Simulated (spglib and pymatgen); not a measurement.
```cif
data_H8K4Pt2
_chemical_formula_sum 'K4 H8 Pt2'
_space_group_name_H-M_alt 'I4/mmm'
_space_group_IT_number 139
_space_group_name_Hall '-I 4 2'
_cell_length_a 5.74912
_cell_length_b 5.74912
_cell_length_c 7.72238
_cell_angle_alpha 90.000
_cell_angle_beta 90.000
_cell_angle_gamma 90.000
loop_
_atom_site_label
_atom_site_type_symbol
_atom_site_symmetry_multiplicity
_atom_site_Wyckoff_symbol
_atom_site_fract_x
_atom_site_fract_y
_atom_site_fract_z
_atom_site_occupancy
K1 K 4 d 0.00000 0.50000 0.25000 1
H1 H 8 h 0.20279 0.20279 0.00000 1
Pt1 Pt 2 a 0.00000 0.00000 0.00000 1
```

**Question.** What layers does a cut along (100) meet, and what is the surface unit cell?

**Answer.** Surface mesh 5.749 Å × 7.722 Å, angle 90.0°, area 44.40 Å². The stacking repeats (up to a lateral shift) every 2.875 Å. Layers (atoms within 0.1 Å grouped), per mesh:

```
layer  height (Å)  atoms  gap to next (Å)
-----  ----------  -----  ---------------
1            0.00  K2 Pt             1.17
2            1.17     H2             0.54
3            1.71     H2             1.17
```

Coordinates from mp-1223664 of the Materials Project (computed, not measured). Worked out with spglib and pymatgen to 0.01 Å.
